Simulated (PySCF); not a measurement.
Method: ωB97X-D3(BJ)/def2-TZVP // PBE0-D3(BJ)/def2-TZVP (PySCF). All species are isolated molecules in the gas phase. One relaxed conformer stands for a flexible species; it need not be the lowest. Excitations are Tamm–Dancoff values on a coarser integration grid. The basis has no diffuse functions, so Rydberg states are missing or too high.

Reference species (SMILES): `C(C)(C)O` (C–C–O–H torsion 53°) (neutral, multiplicity 1).

* **T1 excitation (TDA)**: 7.20 eV
* **S1 oscillator strength**: 0.005

Changed species: `CCCO` (C–C–C–O torsion -180°, C–C–O–H torsion 180°).

Q: Give the shifts of the T1 excitation (TDA) and S1 oscillator strength.

A: the T1 excitation (TDA) drops by 0.14 eV, to 7.06 eV; the S1 oscillator strength hardly moves.
